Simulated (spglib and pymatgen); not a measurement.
Space group P4₂/mnm (No. 136); a = 6.720 Å, b = 6.720 Å, c = 3.755 Å, α = 90.00°, β = 90.00°, γ = 90.00°

| atom | site | symmetry | x | y | z |
|---|---|---|---|---|---|
| Sc | 2a | m.mm | 0.0000 | 0.0000 | 0.0000 |
| Br | 4f | m.2m | 0.2905 | 0.2905 | 0.0000 |

The cell is strained by +3 % along [110]; perpendicular directions and fractional coordinates are kept.

Problem. What space group results, and how do the sites split?

Solution. Orthorhombic, point group mmm (order 8, from 16), Pearson symbol oS12. Sites in one of the equivalent settings:

Space group Cmmm (No. 65); a = 9.504 Å, b = 9.789 Å, c = 3.755 Å, α = β = γ = 90.00°

```tsv
atom	site	symmetry	x	y	z
Sc	2a	mmm	0.0000	0.0000	0.0000
Sc	2c	mmm	0.0000	0.5000	0.5000
Br	4i	m2m	0.0000	0.2905	0.0000
Br	4h	2mm	0.2905	0.5000	0.5000
```

The structure is the DFT-relaxed one (GGA, GGA+U or r2SCAN) of Materials Project entry mp-862565. Analysis: spglib and pymatgen, 0.01 Å.
